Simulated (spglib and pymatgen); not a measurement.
## LiLu(WO4)2 in P2/c

Space group P2/c (No. 13); a = 5.0713 Å, b = 5.8996 Å, c = 10.9453 Å, α = 90.00°, β = 115.25°, γ = 90.00°

```tsv
atom	site	symmetry	x	y	z
Li	2f	2	0.5000	0.2691	0.2500
Lu	2e	2	0.0000	0.6702	0.2500
W	4g	1	0.2368	0.1749	0.4900
O	4g	1	0.2162	0.6307	0.1154
O	4g	1	0.2654	0.3718	0.3672
O	4g	1	0.1613	0.0922	0.1107
O	4g	1	0.3394	0.1123	0.9006
```

**Question.** List all atoms of the conventional cell.

**Answer.** 24 atoms, in fractional coordinates:

```
atom       x       y       z
----  ------  ------  ------
Li    0.5000  0.2691  0.2500
Li    0.5000  0.7309  0.7500
Lu    0.0000  0.3298  0.7500
Lu    0.0000  0.6702  0.2500
W     0.2368  0.1749  0.4900
W     0.2368  0.8251  0.9900
W     0.7632  0.1749  0.0100
W     0.7632  0.8251  0.5100
O     0.2162  0.3693  0.6154
O     0.2162  0.6307  0.1154
O     0.7838  0.3693  0.8846
O     0.7838  0.6307  0.3846
O     0.2654  0.3718  0.3672
O     0.2654  0.6282  0.8672
O     0.7346  0.3718  0.1328
O     0.7346  0.6282  0.6328
O     0.1613  0.0922  0.1107
O     0.1613  0.9078  0.6107
O     0.8387  0.0922  0.3893
O     0.8387  0.9078  0.8893
O     0.3394  0.1123  0.9006
O     0.3394  0.8877  0.4006
O     0.6606  0.1123  0.5994
O     0.6606  0.8877  0.0994
```

Coordinates from mp-1190882 of the Materials Project (computed, not measured). By spglib and pymatgen, symprec 0.01 Å.
